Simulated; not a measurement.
Related cells compared by their band gap.

Cell A: a slab of composition Si45H6O13 built on Si (diamond, Fd-3m) (100), with 41 atoms on that crystal's sites, 64 atoms, square cell of 5.47 Å (29.9 Å²), symmetry P1 within 0.02 Å, 38.0 Å thick under 16 Å of vacuum, in-plane vectors held at the crystal's; planes from bottom to top: H2 | Si2H2 | Si2 × 19 | O | O2 | Si | O2 | Si | O2 | Si | O2 | Si | O2 | Si | HO2 | H, its two faces unlike (dipole correction applied); foreign atoms: O bound to 2 Si at 1.68 Å; two times O bound to 2 Si at 1.64–1.66 Å; two times O bound to 2 Si at 1.64 Å; six times O bound to 2 Si at 1.63 Å; OH bound through O to 1 Si at 1.63 Å; OH bound through O to 1 Si at 1.66 Å and others; spin state with PBE: run without spin, k-point mesh 4×4×1.
```
CELL_PARAMETERS angstrom
      5.46999     0.00000     0.00000
      0.00000     5.46999     0.00000
      0.00000     0.00000    53.67845
ATOMIC_POSITIONS crystal
  Si 0.03560 0.97290 0.16985
  Si 0.53499 0.47352 0.16982
  Si 0.23967 0.26881 0.19382
  Si 0.73970 0.76884 0.19383
  Si 0.49031 0.01831 0.21925
  Si 0.99025 0.51821 0.21925
  Si 0.24556 0.76296 0.24469
  Si 0.74562 0.26295 0.24469
  Si 0.99561 0.01296 0.27015
  Si 0.49565 0.51293 0.27014
  Si 0.24520 0.26343 0.29560
  Si 0.74510 0.76345 0.29560
  Si 0.49519 0.01349 0.32108
  Si 0.99515 0.51343 0.32106
  Si 0.24512 0.76338 0.34652
  Si 0.74538 0.26342 0.34653
  Si 0.99528 0.01341 0.37200
  Si 0.49528 0.51341 0.37197
  Si 0.24559 0.26339 0.39744
  Si 0.74499 0.76345 0.39745
  Si 0.49533 0.01344 0.42296
  Si 0.99532 0.51343 0.42285
  Si 0.24461 0.76336 0.44836
  Si 0.74610 0.26350 0.44836
  Si 0.99539 0.01344 0.47393
  Si 0.49540 0.51344 0.47372
  Si 0.24731 0.26325 0.49928
  Si 0.74353 0.76364 0.49928
  Si 0.49546 0.01346 0.52506
  Si 0.99548 0.51346 0.52440
  Si 0.24037 0.76334 0.55019
  Si 0.75062 0.26360 0.55018
  Si 0.99552 0.01349 0.57640
  Si 0.49558 0.51350 0.57483
  Si 0.25938 0.26223 0.60105
  Si 0.73176 0.76480 0.60105
  Si 0.49555 0.01350 0.62892
  Si 0.99565 0.51357 0.62412
  Si 0.18513 0.79338 0.65108
  Si 0.80588 0.23388 0.65106
  O  0.99531 0.01349 0.66127
  O  0.72206 0.41951 0.67408
  Si 0.49558 0.51382 0.69165
  O  0.26877 0.60782 0.67411
  O  0.55937 0.76000 0.70798
  O  0.43210 0.26787 0.70803
  Si 0.49599 0.01384 0.72342
  O  0.74588 0.06116 0.73937
  O  0.24671 0.96631 0.73947
  Si 0.99606 0.01431 0.75544
  O  0.03428 0.26429 0.77160
  O  0.95724 0.76527 0.77173
  Si 0.99494 0.51427 0.78781
  O  0.24492 0.54877 0.80410
  O  0.74200 0.47868 0.80365
  Si 0.49595 0.51566 0.82050
  O  0.52338 0.73883 0.84029
  H  0.50992 0.91116 0.83547
  O  0.47662 0.25917 0.83698
  H  0.37597 0.27528 0.85174
  H  0.96256 0.04592 0.14403
  H  0.22815 0.78032 0.16615
  H  0.72755 0.28098 0.16617
  H  0.46223 0.54630 0.14399
```

Cell B: a slab of composition Si45H6O12 built on Si (diamond, Fd-3m) (100), with 41 atoms on that crystal's sites, 63 atoms, square cell of 5.47 Å (29.9 Å²), symmetry P1 within 0.02 Å, 37.9 Å thick under 16 Å of vacuum, in-plane vectors held at the crystal's; planes from bottom to top: H2 | Si2H2 | Si2 × 19 | O2 | Si | O2 | Si | O2 | Si | O2 | Si | O2 | Si | HO2 | H, its two faces unlike (dipole correction applied); foreign atoms: two times O bound to 2 Si at 1.64–1.69 Å; two times O bound to 2 Si at 1.65 Å; four times O bound to 2 Si at 1.64 Å; two times O bound to 2 Si at 1.63 Å; OH bound through O to 1 Si at 1.66 Å; OH bound through O to 1 Si at 1.63 Å and others; spin state with PBE: run without spin, k-point mesh 4×4×1.
```yaml
crystal:
  lattice:
    - [5.46999, 0.00000, 0.00000]
    - [0.00000, 5.46999, 0.00000]
    - [0.00000, 0.00000, 53.59145]
  atoms:
    - { symbol: Si, position: [0.03797, 0.96678, 0.16938] }
    - { symbol: Si, position: [0.53776, 0.46699, 0.16939] }
    - { symbol: Si, position: [0.24221, 0.26251, 0.19341] }
    - { symbol: Si, position: [0.74222, 0.76256, 0.19341] }
    - { symbol: Si, position: [0.49281, 0.01197, 0.21889] }
    - { symbol: Si, position: [0.99284, 0.51200, 0.21888] }
    - { symbol: Si, position: [0.24807, 0.75672, 0.24437] }
    - { symbol: Si, position: [0.74814, 0.25671, 0.24437] }
    - { symbol: Si, position: [0.99812, 0.00672, 0.26987] }
    - { symbol: Si, position: [0.49815, 0.50669, 0.26986] }
    - { symbol: Si, position: [0.24771, 0.25722, 0.29536] }
    - { symbol: Si, position: [0.74758, 0.75720, 0.29536] }
    - { symbol: Si, position: [0.49762, 0.00724, 0.32088] }
    - { symbol: Si, position: [0.99763, 0.50724, 0.32086] }
    - { symbol: Si, position: [0.24749, 0.75724, 0.34637] }
    - { symbol: Si, position: [0.74779, 0.25722, 0.34637] }
    - { symbol: Si, position: [0.99762, 0.00726, 0.37190] }
    - { symbol: Si, position: [0.49763, 0.50726, 0.37185] }
    - { symbol: Si, position: [0.24791, 0.25738, 0.39738] }
    - { symbol: Si, position: [0.74720, 0.75730, 0.39738] }
    - { symbol: Si, position: [0.49753, 0.00736, 0.42293] }
    - { symbol: Si, position: [0.99753, 0.50736, 0.42284] }
    - { symbol: Si, position: [0.24661, 0.75752, 0.44839] }
    - { symbol: Si, position: [0.74833, 0.25731, 0.44839] }
    - { symbol: Si, position: [0.99744, 0.00742, 0.47405] }
    - { symbol: Si, position: [0.49743, 0.50743, 0.47374] }
    - { symbol: Si, position: [0.24963, 0.25774, 0.49940] }
    - { symbol: Si, position: [0.74512, 0.75720, 0.49940] }
    - { symbol: Si, position: [0.49735, 0.00746, 0.52523] }
    - { symbol: Si, position: [0.99732, 0.50746, 0.52461] }
    - { symbol: Si, position: [0.24150, 0.75833, 0.55043] }
    - { symbol: Si, position: [0.75304, 0.25665, 0.55044] }
    - { symbol: Si, position: [0.99723, 0.00745, 0.57696] }
    - { symbol: Si, position: [0.49717, 0.50744, 0.57487] }
    - { symbol: Si, position: [0.26276, 0.25866, 0.60143] }
    - { symbol: Si, position: [0.73149, 0.75629, 0.60143] }
    - { symbol: Si, position: [0.49704, 0.00739, 0.62931] }
    - { symbol: Si, position: [0.99691, 0.50731, 0.62472] }
    - { symbol: Si, position: [0.17122, 0.80426, 0.65154] }
    - { symbol: Si, position: [0.82272, 0.21035, 0.65157] }
    - { symbol: O, position: [0.72531, 0.40580, 0.67400] }
    - { symbol: Si, position: [0.49675, 0.50735, 0.69102] }
    - { symbol: O, position: [0.26858, 0.60850, 0.67394] }
    - { symbol: O, position: [0.56567, 0.75370, 0.70739] }
    - { symbol: O, position: [0.42779, 0.26156, 0.70747] }
    - { symbol: Si, position: [0.49558, 0.00710, 0.72275] }
    - { symbol: O, position: [0.74433, 0.05802, 0.73888] }
    - { symbol: O, position: [0.24492, 0.95546, 0.73854] }
    - { symbol: Si, position: [0.99532, 0.00496, 0.75471] }
    - { symbol: O, position: [0.03795, 0.25311, 0.77113] }
    - { symbol: O, position: [0.95396, 0.75415, 0.77071] }
    - { symbol: Si, position: [0.99742, 0.50516, 0.78704] }
    - { symbol: O, position: [0.25099, 0.54510, 0.80272] }
    - { symbol: O, position: [0.74844, 0.46845, 0.80351] }
    - { symbol: Si, position: [0.49619, 0.50504, 0.81970] }
    - { symbol: O, position: [0.51761, 0.76152, 0.83616] }
    - { symbol: H, position: [0.62113, 0.74659, 0.85077] }
    - { symbol: O, position: [0.46412, 0.28167, 0.83946] }
    - { symbol: H, position: [0.48088, 0.10961, 0.83463] }
    - { symbol: H, position: [0.96526, 0.03947, 0.14350] }
    - { symbol: H, position: [0.23056, 0.77415, 0.16572] }
    - { symbol: H, position: [0.73038, 0.27438, 0.16573] }
    - { symbol: H, position: [0.46501, 0.53977, 0.14351] }
```

Computed with an electronic-structure code (plane waves, PAW), the program's default PAW set, cutoff 420 eV, 500 eV for r2SCAN. The structures are at rest with PBE, within the held lattices; other levels are single points on them. HSE06 runs on coarser k-point meshes, which give the PBE gaps of the finer ones within 0.03 eV. Neutral cells; Fermi-Dirac smearing of at most 0.05 eV in the solids, energies taken to zero width. The lattices are those relaxed with PBE or held as stated, so at other levels the solids can be strained, which adds to the spread. Larger cells are relaxed from a start prepared with the learned potential CHGNet, on a coarser mesh till forces fall under 0.03 eV/Å, which some starts already meet. No structure search was made; lower ones may exist. No correction for cell size. A dispersion term ran beside these levels; it doesn't touch the electrons. Gaps are highest filled to lowest empty Kohn-Sham level on the run's k-point mesh, states of defects and surfaces included; edges off the mesh make the true gap smaller, and under 0.08 eV counts as none; a gap is called direct where the least direct separation is within 0.02 eV of it.

Question: What does r2SCAN give for the band gap of each cell (eV)?

Answer: 
| cell | r2SCAN |
|---|---|
| A | 0.81 |
| B | 0.85 |

With r2SCAN the value differs by no more than 0.04 eV between the cells.

Question: Does the picture change with the functional?

Answer: 
```
system   PBE  HSE06
------  ----  -----
A       0.62   1.20
B       0.67   1.26
```

With PBE the value of B exceeds that of A by 0.05 eV. With HSE06 the value of B exceeds that of A by 0.06 eV.

The program is a first-principles code.
